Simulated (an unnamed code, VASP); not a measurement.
# AlSiGeN: VASP beside the unnamed code

Wanted: the spread between two codes on one cell, functional and k mesh. The cell is invented: As first built, before any earlier steps moved the atoms: it takes the AlSiCN structure with some of its atoms replaced by other elements, volume scaled by an estimate. It may not be a known or stable phase. The cell comes out of the VASP series on this material, whose earlier steps may have relaxed, scaled or displaced it; both programs get it as it stands.

Main program and level: unnamed code; plane waves, with VASP 6.6.1 beside it; zone-centre phonons at PBEsol with D4.

## Step 1: Starting point

It takes space group P3m1 (No. 156, trigonal). The conventional cell has a = 3.494 Å, b = 3.494 Å, c = 5.780 Å, α = 90.00°, β = 90.00°, γ = 120.00°. Nearest to Ge lie 3 Si at 2.27 Å. Nearest to Si lie 1 N at 1.81 Å and 3 Ge at 2.27 Å. Nearest to Al lie 3 N at 2.07 Å. Nearest to N lie 1 Si at 1.81 Å and 3 Al at 2.07 Å. As first built, before any earlier steps moved the atoms: sites of the AlSiCN structure (space group 156) filled with other elements, volume scaled by an estimate. Farther neighbours and most contacts between anions are not listed.

## Step 2: VASP: zone-centre phonons, PBEsol with D4

Second derivatives magnify differences that forces hide, and they need a tight electronic threshold.

Lines of VASP's logs that name or quote its potential files are left out.

Input file INCAR:

```
SYSTEM = AlSiGeN
PREC = Accurate
ENCUT = 520
EDIFF = 1E-08
NELM = 100
ISMEAR = 0
SIGMA = 0.05
LREAL = .FALSE.
ALGO = Normal
GGA = PS
IVDW = 13
LORBIT = 11
LWAVE = .FALSE.
LCHARG = .FALSE.
KPAR = 2
IBRION = 6
NFREE = 2
POTIM = 0.015
ISIF = 2
NSW = 1
```

Input file POSCAR:

```
AlSiGeN
1.0
    3.4936646150     -0.0000000340      0.0000000000
   -1.7468328718      3.0256021432      0.0000000000
    0.0000000000      0.0000000000      5.7798579390
Ge Si Al N
1 1 1 1
Direct
    0.6666666700      0.3333333300      0.1248462710
    0.0000000000      0.0000000000      0.9429116601
    0.6666666700      0.3333333300      0.5528121568
    0.0000000000      0.0000000000      0.6294299119
```

Input file KPOINTS:

```
Automatic mesh
0
Gamma
7 7 4
0 0 0
```

The projector-augmented-wave data sets are Ge_d, Si, Al and N (PBE family, release 64).

Started as:

```console
> mpirun -np 2 vasp_std
```

Numbers of over 12 decimals in the logs are rounded to 6 here.

The log of the run:

```text
[banner, memory and clock lines left out]
running    2 mpi-ranks, on    1 nodes
 distrk:  each k-point on    1 cores,    2 groups
 distr:  one band on    1 cores,    1 groups

 POSCAR found type information on POSCAR GeSiAlN
 POSCAR found :  4 types and       4 ions
|                                                                             |
|               ----> ADVICE to this user running VASP <----                  |
|                                                                             |
|     You enforced a specific xc type in the INCAR file but a different       |
|     [... a line on the potential file left out ...]
|     I HOPE YOU KNOW WHAT YOU ARE DOING!                                     |
|                                                                             |

 LDA part: xc-table for (Slater+PW92), standard interpolation
 POSCAR, INCAR and KPOINTS ok, starting setup
 FFT: planning ... GRIDC
 FFT: planning ... GRID_SOFT
 FFT: planning ... GRID
 WAVECAR not read
 entering main loop
       N       E                     dE             d eps       ncg     rms          rms(c)
DAV:   1     0.167856941713E+03    0.16786E+03   -0.12770E+04  1000   0.286E+03
DAV:   2    -0.777789250650E+00   -0.16863E+03   -0.16468E+03  1016   0.525E+02
DAV:   3    -0.258133079134E+02   -0.25036E+02   -0.24734E+02  1142   0.140E+02
DAV:   4    -0.267258958056E+02   -0.91259E+00   -0.91111E+00  1223   0.280E+01
DAV:   5    -0.267395922545E+02   -0.13696E-01   -0.13693E-01  1311   0.388E+00    0.929E+00
DAV:   6    -0.247148774289E+02    0.20247E+01   -0.10918E+01  1040   0.166E+01    0.470E+00
DAV:   7    -0.245893552503E+02    0.12552E+00   -0.82898E-01  1193   0.674E+00    0.258E+00
DAV:   8    -0.245440216898E+02    0.45334E-01   -0.33620E-01  1305   0.384E+00    0.570E-01
DAV:   9    -0.245361991991E+02    0.78225E-02   -0.85292E-02  1241   0.194E+00    0.214E-01
DAV:  10    -0.245363227195E+02   -0.12352E-03   -0.56202E-03  1140   0.485E-01    0.955E-02
DAV:  11    -0.245363564695E+02   -0.33750E-04   -0.30615E-04  1313   0.137E-01    0.411E-02
DAV:  12    -0.245363586996E+02   -0.22301E-05   -0.26928E-05  1242   0.528E-02    0.147E-02
DAV:  13    -0.245363591899E+02   -0.49029E-06   -0.25712E-05  1307   0.311E-02    0.617E-03
DAV:  14    -0.245363587635E+02    0.42643E-06   -0.29776E-06  1111   0.133E-02    0.312E-03
DAV:  15    -0.245363586876E+02    0.75893E-07   -0.77119E-07  1226   0.577E-03    0.991E-04
DAV:  16    -0.245363586863E+02    0.12360E-08   -0.19058E-08   925   0.107E-03
   1 F= -.25264164E+02 E0= -.25263893E+02  d E =-.541409E-03
[... from here on, the cycles between the ionic steps are left out ...]
   2 F= -.25262825E+02 E0= -.25262592E+02  d E =-.467520E-03
   3 F= -.25262825E+02 E0= -.25262592E+02  d E =-.467484E-03
   4 F= -.25262244E+02 E0= -.25261972E+02  d E =-.544650E-03
   5 F= -.25262181E+02 E0= -.25261909E+02  d E =-.543441E-03
   6 F= -.25262507E+02 E0= -.25262281E+02  d E =-.450786E-03
   7 F= -.25262507E+02 E0= -.25262281E+02  d E =-.450814E-03
   8 F= -.25261284E+02 E0= -.25261001E+02  d E =-.566172E-03
   9 F= -.25261241E+02 E0= -.25260955E+02  d E =-.572279E-03
  10 F= -.25263568E+02 E0= -.25263298E+02  d E =-.540911E-03
 Finite differences progress:
  Degree of freedom:   5/  8
  Displacement:        1/  2
  Total:               9/ 16
 bond charge predicted
       N       E                     dE             d eps       ncg     rms          rms(c)
DAV:   1    -0.245355671152E+02    0.19385E-03   -0.47965E-02  3452   0.114E+00    0.906E-02
DAV:   2    -0.245357431555E+02   -0.17604E-03   -0.18328E-03  4540   0.275E-01    0.587E-02
DAV:   3    -0.245357504214E+02   -0.72660E-05   -0.11145E-04  4230   0.883E-02    0.206E-02
DAV:   4    -0.245357604870E+02   -0.10066E-04   -0.35715E-05  4348   0.414E-02    0.807E-03
DAV:   5    -0.245357609282E+02   -0.44122E-06   -0.23222E-06  3918   0.115E-02    0.180E-03
DAV:   6    -0.245357609557E+02   -0.27448E-07   -0.45536E-07  4305   0.410E-03    0.542E-04
DAV:   7    -0.245357609575E+02   -0.17876E-08   -0.21852E-08  3806   0.115E-03
  11 F= -.25263568E+02 E0= -.25263298E+02  d E =-.540913E-03
 Finite differences progress:
  Degree of freedom:   5/  8
  Displacement:        2/  2
  Total:              10/ 16
 bond charge predicted
       N       E                     dE             d eps       ncg     rms          rms(c)
[... the rest is left out ...]
```

From OUTCAR (step 2):

```text
ion  position               nearest neighbor table
   1  0.667  0.333  0.125-   2 2.27   2 2.27   2 2.27   3 2.47
   2  0.000  0.000  0.943-   4 1.81   1 2.27   1 2.27   1 2.27   3 3.03   3 3.03   3 3.03
   3  0.667  0.333  0.553-   4 2.07   4 2.07   4 2.07   1 2.47   2 3.03   2 3.03   2 3.03
   4  0.000  0.000  0.629-   2 1.81   3 2.07   3 2.07   3 2.07

  LATTYP: Found a hexagonal cell.
 ALAT       =     3.4936646150
 C/A-ratio  =     1.6543825971

 Subroutine GETGRP returns: Found  6 space group operations
 (whereof  6 operations were pure point group operations)

The static configuration has the point symmetry C_3v.

 Found     28 irreducible k-points:

   k-points           NKPTS =     28   k-points in BZ     NKDIM =     28   number of bands    NBANDS=     17

   dimension x,y,z NGX =    28 NGY =   28 NGZ =   48
   dimension x,y,z NGXF=    56 NGYF=   56 NGZF=   96

   ENCUT  =  520.0 eV  38.22 Ry    6.18 a.u.   6.50  6.50 10.75*2*pi/ulx,y,z

   NELECT =      26.0000    total number of electrons

 k-points in reciprocal lattice and weights: Automatic mesh
   0.00000000  0.00000000  0.00000000       0.005
   0.14285714  0.00000000  0.00000000       0.031
   0.28571429  0.00000000  0.00000000       0.031
   0.42857143  0.00000000  0.00000000       0.031
   0.14285714  0.14285714  0.00000000       0.031
   0.28571429  0.14285714  0.00000000       0.061
   0.42857143  0.14285714  0.00000000       0.031
   0.28571429  0.28571429  0.00000000       0.031
   0.00000000  0.00000000  0.25000000       0.010
[...]
0.42857143  0.14285714  0.50000000       0.031
   0.28571429  0.28571429  0.50000000       0.031

 average (electrostatic) potential at core
       1 -71.1593       2 -82.2091       3 -74.2761       4 -62.4754

 E-fermi :   7.4696

 k-point     1 :       0.0000    0.0000    0.0000
  band No.  band energies     occupation
    ...
      8      -1.0975      2.00000
      9       2.9131      2.00000
     10       2.9131      2.00000
     11       5.1290      2.00000
     12       6.1536      2.00000
     13       8.0460      0.00000
     14       8.0460      0.00000
     15      11.1598      0.00000
     16      11.1598      0.00000
     17      11.7123      0.00000

 k-point     2 :       0.1429    0.0000    0.0000
  band No.  band energies     occupation
    ...
     10       2.7431      2.00000
     11       5.0309      2.00000
     12       6.0467      2.00000
     13       7.0802      2.00000
     14       7.4354      1.66688
     15      10.4337      0.00000
     16      11.9482      0.00000
     17      12.2395      0.00000

 k-point     3 :       0.2857    0.0000    0.0000
  band No.  band energies     occupation
    ...
      9       0.7063      2.00000
     10       2.3976      2.00000
     11       3.3207      2.00000
     12       4.6152      2.00000
     13       6.5677      2.00000
     14       8.0237      0.00000
     15       9.8363      0.00000
     16      10.6420      0.00000
     17      12.2769      0.00000

  DFT-D4 for vdW energy calculation

  Edisp (eV):   -0.72791

  Total       0.00578     0.00578    -0.27952    -0.00000    -0.00000     0.00000
  in kB       0.15165     0.15165    -7.33028    -0.00000    -0.00000     0.00000
  external pressure =       -2.34 kB  Pullay stress =        0.00 kB

  energy-cutoff  :      520.00
  volume of cell :       61.10
      direct lattice vectors                 reciprocal lattice vectors
     3.493664615 -0.000000034  0.000000000     0.286232399  0.165256415  0.000000000
    -1.746832872  3.025602143  0.000000000     0.000000003  0.330512724  0.000000000
     0.000000000  0.000000000  5.779857939     0.000000000  0.000000000  0.173014633

 POSITION                                       TOTAL-FORCE (eV/Angst)
 -----------------------------------------------------------------------------------
      1.74683      1.00853      0.72159         0.000000     -0.000000     -0.031685
      0.00000      0.00000      5.44990         0.000000     -0.000000     -0.204111
      1.74683      1.00853      3.19518         0.000000      0.000000     -0.027645
      0.00000      0.00000      3.62302        -0.000000     -0.000000      0.263440
 -----------------------------------------------------------------------------------
    total drift:                               -0.000007      0.000005     -0.000021

  FREE ENERGIE OF THE ION-ELECTRON SYSTEM (eV)
  ---------------------------------------------------
  free  energy   TOTEN  =       -25.2621396025 eV

  energy  without entropy=      -25.2615980530  energy(sigma->0) =      -25.26186883

 Eigenvectors and eigenvalues of the dynamical matrix
 ----------------------------------------------------

   1 f  =   21.183515 THz   133.099948 2PiTHz  706.605992 cm-1    87.607938 meV
             X         Y         Z           dx          dy          dz
      1.746832  1.008534  0.721594     0.000000    0.000000    0.045312
      0.000000  0.000000  5.449895    -0.000000   -0.000000   -0.614821
      1.746832  1.008534  3.195176    -0.000000   -0.000000   -0.012755
      0.000000  0.000000  3.638015     0.000000    0.000000    0.787261

   2 f  =   13.189925 THz    82.874743 2PiTHz  439.968539 cm-1    54.549122 meV
             X         Y         Z           dx          dy          dz
      1.746832  1.008534  0.721594    -0.353138    0.260818    0.000000
      0.000000  0.000000  5.449895     0.653833   -0.482903   -0.000000
      1.746832  1.008534  3.195176     0.118751   -0.087706    0.000000
      0.000000  0.000000  3.638015    -0.284144    0.209861   -0.000000

   3 f  =   13.189922 THz    82.874726 2PiTHz  439.968449 cm-1    54.549111 meV
             X         Y         Z           dx          dy          dz
      1.746832  1.008534  0.721594    -0.260818   -0.353138   -0.000000
      0.000000  0.000000  5.449895     0.482903    0.653833    0.000000
      1.746832  1.008534  3.195176     0.087706    0.118751    0.000000
      0.000000  0.000000  3.638015    -0.209861   -0.284144    0.000000

   4 f  =   11.711224 THz    73.583793 2PiTHz  390.644398 cm-1    48.433711 meV
             X         Y         Z           dx          dy          dz
      1.746832  1.008534  0.721594    -0.156614    0.115671   -0.000000
      0.000000  0.000000  5.449895     0.257196   -0.189958    0.000000
      1.746832  1.008534  3.195176    -0.439109    0.324314   -0.000000
      0.000000  0.000000  3.638015     0.602951   -0.445323    0.000000

   5 f  =   11.711222 THz    73.583778 2PiTHz  390.644317 cm-1    48.433701 meV
             X         Y         Z           dx          dy          dz
      1.746832  1.008534  0.721594    -0.115671   -0.156614    0.000000
      0.000000  0.000000  5.449895     0.189958    0.257196   -0.000000
      1.746832  1.008534  3.195176    -0.324314   -0.439109    0.000000
      0.000000  0.000000  3.638015     0.445323    0.602951   -0.000000

   6 f  =   11.325525 THz    71.160371 2PiTHz  377.778841 cm-1    46.838586 meV
             X         Y         Z           dx          dy          dz
      1.746832  1.008534  0.721594     0.000000    0.000000    0.532715
      0.000000  0.000000  5.449895    -0.000000   -0.000000   -0.640544
      1.746832  1.008534  3.195176     0.000000    0.000000    0.163934
      0.000000  0.000000  3.638015    -0.000000   -0.000000   -0.528246

   7 f  =   10.187366 THz    64.009105 2PiTHz  339.813937 cm-1    42.131540 meV
             X         Y         Z           dx          dy          dz
      1.746832  1.008534  0.721594    -0.000000   -0.000000   -0.450605
      0.000000  0.000000  5.449895     0.000000    0.000000   -0.110426
      1.746832  1.008534  3.195176    -0.000000   -0.000000    0.884674
      0.000000  0.000000  3.638015     0.000000    0.000000   -0.045970

   8 f  =    2.579483 THz    16.207371 2PiTHz   86.042297 cm-1    10.667880 meV
             X         Y         Z           dx          dy          dz
      1.746832  1.008534  0.721594     0.405734   -0.299664   -0.000000
      0.000000  0.000000  5.449895     0.159366   -0.117703   -0.000000
      1.746832  1.008534  3.195176    -0.563732    0.416357   -0.000000
      0.000000  0.000000  3.638015    -0.373139    0.275590   -0.000000

   9 f  =    2.579483 THz    16.207367 2PiTHz   86.042279 cm-1    10.667878 meV
             X         Y         Z           dx          dy          dz
      1.746832  1.008534  0.721594    -0.299664   -0.405734   -0.000000
      0.000000  0.000000  5.449895    -0.117703   -0.159366   -0.000000
      1.746832  1.008534  3.195176     0.416357    0.563732   -0.000000
      0.000000  0.000000  3.638015     0.275590    0.373139   -0.000000

  10 f/i=    0.015121 THz     0.095009 2PiTHz    0.504388 cm-1     0.062536 meV
             X         Y         Z           dx          dy          dz
      1.746832  1.008534  0.721594    -0.426316   -0.577232    0.000000
      0.000000  0.000000  5.449895    -0.264234   -0.357773    0.000000
      1.746832  1.008534  3.195176    -0.258318   -0.349763    0.000000
      0.000000  0.000000  3.638015    -0.186146   -0.252042    0.000000

  11 f/i=    0.015121 THz     0.095009 2PiTHz    0.504388 cm-1     0.062536 meV
             X         Y         Z           dx          dy          dz
      1.746832  1.008534  0.721594    -0.577232    0.426316   -0.000000
      0.000000  0.000000  5.449895    -0.357773    0.264234   -0.000000
      1.746832  1.008534  3.195176    -0.349763    0.258318   -0.000000
      0.000000  0.000000  3.638015    -0.252042    0.186146   -0.000000

  12 f/i=    0.022913 THz     0.143966 2PiTHz    0.764295 cm-1     0.094760 meV
             X         Y         Z           dx          dy          dz
      1.746832  1.008534  0.721594    -0.000000    0.000000    0.714925
      0.000000  0.000000  5.449895    -0.000000    0.000000    0.446660
      1.746832  1.008534  3.195176    -0.000000    0.000000    0.436251
      0.000000  0.000000  3.638015    -0.000000    0.000000    0.314743

 ELASTIC MODULI CONTR FROM IONIC RELAXATION (kBar)
 Direction    XX          YY          ZZ          XY          YZ          ZX
 --------------------------------------------------------------------------------
 XX        -516.0911    208.3816     50.3008      0.0001   -249.3561      0.0001
 YY         208.3816   -516.0910     50.3007      0.0001    249.3561     -0.0000
 ZZ          50.3008     50.3007   -692.6079     -0.0000     -0.0000     -0.0000
 XY           0.0001      0.0001     -0.0000   -362.2363     -0.0000   -249.3560
 YZ        -249.3561    249.3561     -0.0000     -0.0000   -195.1579      0.0000
 ZX           0.0001     -0.0000     -0.0000   -249.3560      0.0000   -195.1579
 --------------------------------------------------------------------------------

 total charge
# of ion       s       p       d       tot
------------------------------------------
    1        1.134   1.521  10.044  12.699
    2        0.743   0.971   0.000   1.714
    3        0.361   0.327   0.000   0.688
    4        1.237   2.468   0.000   3.705
--------------------------------------------------
tot          3.475   5.287  10.044  18.807

[... 3 further parts left out ...]
```

CONTCAR:

```
AlSiGeN
   1.00000000000000
     3.4936646150000001   -0.0000000340000000    0.0000000000000000
    -1.7468328717999999    3.0256021432000000    0.0000000000000000
     0.0000000000000000    0.0000000000000000    5.7798579390000002
  Ge              Si              Al              N
     1     1     1     1
Direct
     0.6666666699999979    0.3333333300000021    0.1248462710000027
     0.0000000000000000    0.0000000000000000    0.9429116601000018
     0.6666666699999979    0.3333333300000021    0.5528121568000017
     0.0000000000000000    0.0000000000000000    0.6268346924052783
```

The last energy, forces, stress and levels in OUTCAR belong to the last displaced cell, not to the cell of POSCAR.

(Continued in part 2 of 2.)

[Lines on the potential files, build, host, timing and source positions are cut from VASP's logs without a mark.]

[Logs are printed without paths, hosts, clocks, repeated set-up lines and the standing remarks that a program may print on its own settings, such as how far it seeks lower states.]

[Hosts, paths, dates, database ids (printed as entryN), source tags and the programs' standing remarks are cut or masked in the printed files.]
